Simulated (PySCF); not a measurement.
Gas-phase reaction: 2 GeCl₂ + 4 H → GeHCl₃ + GeH₃Cl

Computed with PySCF and rigid-rotor harmonic-oscillator thermochemistry at 1 bar. † marks an energy on the PBE0/def2-TZVP geometry and frequencies; other levels use their own. MP2 and CCSD(T) freeze the core. 6-31G* has spherical d functions here. Open shells (unrestricted): H (multiplicity 2); the rest are closed-shell singlets. B3LYP is the form with VWN-RPA correlation. Ge: all electrons, no relativistic terms. MP2 isn't extrapolated to the basis-set limit. CCSD(T) isn't extrapolated to the basis-set limit.

```
level                ΔH°(298 K), kJ
-------------------  --------------
B3LYP/6-31G*                   -910
CCSD(T)/def2-SVP†              -960
CCSD(T)/def2-TZVPP†             [?]
HF/6-31G*                       [?]
HF/def2-TZVP†                   [?]
M06-2X/def2-TZVP†              -963
MP2/def2-SVP†                  -939
PBE/def2-SVP                   -893
PBE0/def2-QZVP†                -937
PBE0/def2-TZVP                  [?]
```

### Question
Complete the blanks.

### Answer

- CCSD(T)/def2-TZVPP†, ΔH°(298 K), kJ: -996
- HF/6-31G*, ΔH°(298 K), kJ: -773
- HF/def2-TZVP†, ΔH°(298 K), kJ: -790
- PBE0/def2-TZVP, ΔH°(298 K), kJ: -936
